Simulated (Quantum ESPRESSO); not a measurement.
Field gradients of BaO from PBE PAW (JTH datasets; density from pw.x of a modified build of Quantum ESPRESSO, gradients reconstructed from it by a script), 22.5 Ha, k-mesh 6×6×4 through Γ:

```
CELL_PARAMETERS angstrom
      4.36116     0.00000     0.00000
     -2.18058     3.77688     0.00000
      0.00000     0.00000     6.60558
ATOMIC_POSITIONS crystal
  Ba 0.66667 0.33333 0.48997
  Ba 0.33333 0.66667 0.98997
  O  0.66667 0.33333 0.88503
  O  0.33333 0.66667 0.38503
```
The geometry is a computed Materials Project entry, not a measured one. It is BaO in P6₃mc; whether this form has been observed was not checked. Stability against distortions was not tested.

Vzz is the sum of three terms, each taken along its main axis: the smooth valence density, the ions (nucleus and frozen core) with the augmentation charges of all other spheres, and the all-electron minus smooth density in the atom's own sphere. The split hangs on the datasets.  Cores are frozen. Against all-electron runs on small test molecules, this scheme's |Vzz| missed by −2 to +6 % on O. Ba had no test against all-electron runs. Spin–orbit coupling is left out, a limit on Ba.

```json
[
 {"site": "Ba (atoms 1, 2)", "smooth valence density": "-0.002", "ions and other spheres": "0.006", "own sphere": "[?]", "Vzz (a.u.)": "[?]"},
 {"site": "O (atoms 3, 4)", "smooth valence density": "0.018", "ions and other spheres": "-0.008", "own sphere": "[?]", "Vzz (a.u.)": "[?]"}
]
```

Question: Complete the blanks.

Answer: 
- Ba (atoms 1, 2), own sphere: 0.377
- Ba (atoms 1, 2), Vzz (a.u.): 0.382
- O (atoms 3, 4), own sphere: 0.036
- O (atoms 3, 4), Vzz (a.u.): 0.046
